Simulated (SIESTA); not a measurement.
SIESTA 5.4.2, DFT, PBE, numerical atomic orbitals DZP, PseudoDojo PBE standard norm-conserving (rewritten from UPF to PSML): Cs2O2, atoms displaced (from the phase in space group 71, mp-7896), 4 atoms. Basis and mesh were picked for this test and aren't claimed converged.

- cell: 5.42, 5.42, 5.42 Å; 132.8, 107.1, 91.5°
- distance to the nearest atom: 1.49 to 2.94 Å
- task: scf
- k mesh: 4×6×6
- PAO.BasisSize: DZP
- PAO.EnergyShift: 0.01 Ry
- MeshCutoff: 300 Ry
- ElectronicTemperature: 300 K
- MaxSCFIterations: 200
- SCF.DM.Tolerance: 0.0001
- Diag.ParallelOverK: true
- SolutionMethod: diagon (default)
- Diag.Algorithm: Divide-and-Conquer (default)
- SCF.H.Tolerance: 0.001 eV (default)
- k-points: 89
- basis orbitals: 44
- electrons: 30
- real-space mesh: 72×54×54

Settings of this run: SCF.Mixer.Method = linear, SCF.Mixer.Weight = 0.25, SCF.Mixer.History = 6, SCF.Mixer.Restart = 0, SCF.Mix.First = true, SCF.Mix = Hamiltonian; 2 ranks.

```tsv
iteration	FreeEng (eV)	dDmax	dHmax (eV)
1	-2163.681200	1.026415	10.782691
2	-2166.459631	0.573518	4.655393
3	-2167.068947	0.420071	1.819988
4	-2167.185482	0.205819	0.757469
5	-2167.215374	0.088619	0.451925
6	-2167.226642	0.042135	0.298630
7	-2167.231602	0.023856	0.207026
8	-2167.233893	0.015260	0.146173
9	-2167.234974	0.010337	0.103881
10	-2167.235493	0.007163	0.073999
11	-2167.235745	0.005009	0.052765
12	-2167.235868	0.003517	0.037642
13	-2167.235929	0.002475	0.026862
14	-2167.235959	0.001744	0.019173
15	-2167.235974	0.001229	0.013688
16	-2167.235981	0.000867	0.009773
17	-2167.235985	0.000612	0.006978
18	-2167.235987	0.000431	0.004983
19	-2167.235988	0.000304	0.003558
20	-2167.235988	0.000214	0.002541
21	-2167.235989	0.000151	0.001814
22	-2167.235989	0.000106	0.001295
23	-2167.235989	0.000074	0.000924
```

It converged after 23 SCF iterations.

Task: Which change of one setting makes this cycle converge in far fewer steps?

Result: This is not unique; one that fits is SCF.Mixer.Method = Broyden (11 SCF iterations), all else kept. The first change moves the result by: energy equal as printed, forces (largest component) 0.022 meV/Å, pressure under 0.001 GPa. Counts are of single runs.
